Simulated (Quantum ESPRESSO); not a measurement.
A zone-centre phonon calculation of Li₂O (Fm-3m, 3 atoms in the cell) with Quantum ESPRESSO.

Computed with LDA (PZ), GBRV 1.5 ultrasoft (LDA) pseudopotentials (plane waves; Quantum ESPRESSO).

```
CELL_PARAMETERS angstrom
     -2.29845     0.00000     2.29845
      0.00000     2.29845     2.29845
     -2.29845     2.29845     0.00000
ATOMIC_POSITIONS crystal
  Li 0.25000 0.25000 0.25000
  Li 0.75000 0.75000 0.75000
  O  0.00000 0.00000 0.00000
```

Reference input (self-consistent single point, DFT, LDA (PZ), plane waves, GBRV 1.5 ultrasoft (LDA) pseudopotentials): ecutwfc = 40 Ry; ecutrho = 200 Ry; occupations = smearing; smearing = fd; degauss = 0.00147 Ry; potentials = {Li: li_lda_v1.4.uspp.F.UPF, O: o_lda_v1.2.uspp.F.UPF}; K_POINTS = automatic 9 9 9 0 0 0; conv_thr = 1e-09 Ry; mixing_beta = 0.4. This run's input differs from it in these lines:

```diff
@@ -14,5 +14,4 @@
    ecutrho = 200,
-   occupations = 'smearing',
-   smearing = 'fd',
-   degauss = 0.00147,
+   occupations = 'fixed',
+   nbnd = 14,
 /
@@ -30,3 +29,3 @@
 K_POINTS {automatic}
-9 9 9  0 0 0
+10 10 10  0 0 0
```

Step 2 (ph.x):

```fortran
phonons at the zone centre
&INPUTPH
   outdir = './tmp',
   tr2_ph = 1.0d-14,
   fildyn = 'dyn.G',
   epsil = .true.,
/
0.0 0.0 0.0
```

Step 3 (dynmat.x):

```fortran
&INPUT
   fildyn = 'dyn.G',
   asr = 'simple',
/
```

Output, abridged:

Output of step 1:

```
     Self-consistent Calculation

     iteration #  1     ecut=    40.00 Ry     beta= 0.40

     Threshold (ethr) on eigenvalues was too large:
     Diagonalizing with lowered threshold

     total energy              =     -61.17803955 Ry
     estimated scf accuracy    <       0.09810413 Ry

     iteration #  2     ecut=    40.00 Ry     beta= 0.40

     total energy              =     -61.15992832 Ry
     estimated scf accuracy    <       0.02897670 Ry

     iteration #  3     ecut=    40.00 Ry     beta= 0.40

     total energy              =     -61.16280364 Ry
     estimated scf accuracy    <       0.00007506 Ry

   [... 4 blocks of this kind left out ...]

     iteration #  8     ecut=    40.00 Ry     beta= 0.40

     total energy              =     -61.16305781 Ry
     estimated scf accuracy    <       0.00000001 Ry

     iteration #  9     ecut=    40.00 Ry     beta= 0.40
     End of self-consistent calculation

     highest occupied, lowest unoccupied level (ev):     2.5117    7.3548

!    total energy              =     -61.16305781 Ry
     estimated scf accuracy    <          4.0E-10 Ry

     convergence has been achieved in   9 iterations

     Forces acting on atoms (cartesian axes, Ry/au):

     atom    1 type  1   force =     0.00000000    0.00000000   -0.00000000
   [... zero for the other atoms too ...]

     Total force =     0.000000     Total SCF correction =     0.000000

          total   stress  (Ry/bohr**3)                   (kbar)     P=      -53.29
  -0.00036226  -0.00000000  -0.00000000          -53.29       -0.00       -0.00
  -0.00000000  -0.00036226   0.00000000           -0.00      -53.29        0.00
  -0.00000000   0.00000000  -0.00036226           -0.00        0.00      -53.29

   JOB DONE.
```

Output of step 2:

```
     Reading xml data from directory:

     ./tmp/pwscf.save/

     G-vector sticks info
     --------------------
     sticks:   dense  smooth     PW     G-vecs:    dense   smooth      PW
     Sum         511     421    139                 7799     5601    1067

     Reading collected, re-writing distributed wavefunctions in ./tmp/

     Number and degeneracy of irreps per q-point
       N         xq(1)         xq(2)         xq(3)   N irreps
       1   0.000000000   0.000000000   0.000000000       3
        3   3   3

     Calculation of q =    0.0000000   0.0000000   0.0000000

     phonons at the zone centre

     bravais-lattice index     =            2
     lattice parameter (alat)  =       8.6869  a.u.
     unit-cell volume          =     163.8822 (a.u.)^3
   [... lines left out ...]
                                                       0.900   0.900

     Mode symmetry, O_h (m-3m)  point group:

     Electric field:
     Dielectric constant
     Born effective charges as d Force / d E

     Atomic displacements:
     There are    3 irreducible representations

     Representation     1      3 modes -  To be done

     Representation     2      3 modes -  To be done

     Representation     3      3 modes -  To be done

     Alpha used in Ewald sum =   2.0000
     Electric Fields Calculation

      iter #   1   av.it.:   6.5
      thresh= 1.000E-02 alpha_mix =  0.700 |ddv_scf|^2 =  3.758E-08

      iter #   2   av.it.:  11.7
      thresh= 1.939E-05 alpha_mix =  0.700 |ddv_scf|^2 =  3.523E-10

   [... 2 blocks of this kind left out ...]

      iter #   5   av.it.:  11.5
      thresh= 5.412E-08 alpha_mix =  0.700 |ddv_scf|^2 =  1.487E-16

     End of electric fields calculation
          Dielectric constant in cartesian axis

          (       2.923301828      -0.000000000      -0.000000000 )
          (      -0.000000000       2.923301828       0.000000000 )
          (      -0.000000000       0.000000000       2.923301828 )

          Effective charges (d Force / dE) in cartesian axis without acoustic sum rule applied (asr)

           atom    1  Li    Mean Z*:        0.89970
      Ex  (        0.89970       -0.00000       -0.00000 )
      Ey  (       -0.00000        0.89970        0.00000 )
      Ez  (       -0.00000        0.00000        0.89970 )
           atom    2  Li    Mean Z*:        0.89970
      Ex  (        0.89970       -0.00000       -0.00000 )
      Ey  (       -0.00000        0.89970        0.00000 )
      Ez  (       -0.00000        0.00000        0.89970 )
           atom    3  O     Mean Z*:       -1.79552
   [... lines left out ...]
     freq (    7) =      15.634045 [THz] =     521.495608 [cm-1]
     freq (    8) =      15.634045 [THz] =     521.495608 [cm-1]
     freq (    9) =      15.634045 [THz] =     521.495608 [cm-1]
 **************************************************************************

     Mode symmetry, O_h (m-3m)  point group:

     freq (   1-   3) =        -13.8  [cm-1]   --> T_1u G_15  G_4- I
     freq (   4-   6) =        423.9  [cm-1]   --> T_1u G_15  G_4- I
     freq (   7-   9) =        521.5  [cm-1]   --> T_2g G_25' G_5+ R
   JOB DONE.
```

Output of step 3:

```
     diagonalizing the dynamical matrix ...

 q =      0.00000000     0.00000000     0.00000000
 **************************************************************************
     freq (    1) =      -0.000000 [THz] =      -0.000005 [cm-1]
 ( -0.095789   0.000000    -0.521075   0.000000     0.229431   0.000000   )
 ( -0.095789   0.000000    -0.521075   0.000000     0.229431   0.000000   )
 ( -0.095789   0.000000    -0.521075   0.000000     0.229431   0.000000   )
     freq (    2) =      -0.000000 [THz] =      -0.000002 [cm-1]
 (  0.047732   0.000000     0.224487   0.000000     0.529774   0.000000   )
 (  0.047732   0.000000     0.224487   0.000000     0.529774   0.000000   )
 (  0.047732   0.000000     0.224487   0.000000     0.529774   0.000000   )
     freq (    3) =       0.000000 [THz] =       0.000008 [cm-1]
 ( -0.567344   0.000000     0.106864   0.000000     0.005834  -0.000000   )
 ( -0.567344   0.000000     0.106864   0.000000     0.005834  -0.000000   )
 ( -0.567344   0.000000     0.106864   0.000000     0.005834  -0.000000   )
     Polarizability (A^3 units)
     multiply by 0.609347 for Clausius-Mossotti correction
         3.716830   -0.000000   -0.000000
        -0.000000    3.716830    0.000000
        -0.000000    0.000000    3.716830

     IR activities are in (D/A)^2/amu units

# mode   [cm-1]    [THz]      IR
    1     -0.00   -0.0000    0.0000
    2     -0.00   -0.0000    0.0000
    3      0.00    0.0000    0.0000
   [... 6 lines left out ...]

   JOB DONE.
[THz] =     521.630536 [cm-1]
 ( -0.520620   0.000000    -0.151158   0.000000    -0.453989   0.000000   )
 (  0.520620  -0.000000     0.151158  -0.000000     0.453989  -0.000000   )
 (  0.000000   0.000000    -0.000000   0.000000     0.000000   0.000000   )
     freq (    8) =      15.638090 [THz] =     521.630536 [cm-1]
 (  0.450879   0.000000    -0.379587   0.000000    -0.390669   0.000000   )
 ( -0.450879   0.000000     0.379587   0.000000     0.390669   0.000000   )
 ( -0.000000   0.000000     0.000000   0.000000     0.000000   0.000000   )
     freq (    9) =      15.638090 [THz] =     521.630536 [cm-1]
 (  0.160196   0.000000     0.577118   0.000000    -0.375862   0.000000   )
 ( -0.160196   0.000000    -0.577118   0.000000     0.375862   0.000000   )
 (  0.000000   0.000000    -0.000000   0.000000     0.000000   0.000000   )
 **************************************************************************
```

The run converged in 9 iterations. 

Summary of the result:
* **Free energy E − TS**: -832.1658 eV
* **Top of the valence band (on the code's own zero)**: 2.51 eV
* **Gap on the k-point mesh**: 4.84 eV
* **Pressure**: -5.33 GPa
* **Zone-centre frequencies (cm⁻¹; negative means imaginary)**: 0, 0, 0, 424, 424, 424, 522, 522, 522
* **ε∞ at this k-point mesh, which may be far from converged in small-gap cells (xx, yy, zz)**: 2.92, 2.92, 2.92
* **Born charges at this mesh (mean of the diagonal, e)**: Li 0.90, Li 0.90, O -1.80

The starting cell has typed, rounded lattice constants, without a prior relaxation at this level. Its lattice was rescaled by up to half a per cent. With a pressure of about -5 GPa the cell is away from its equilibrium volume at this level. The frequencies listed for the zone centre hold no LO-TO term.
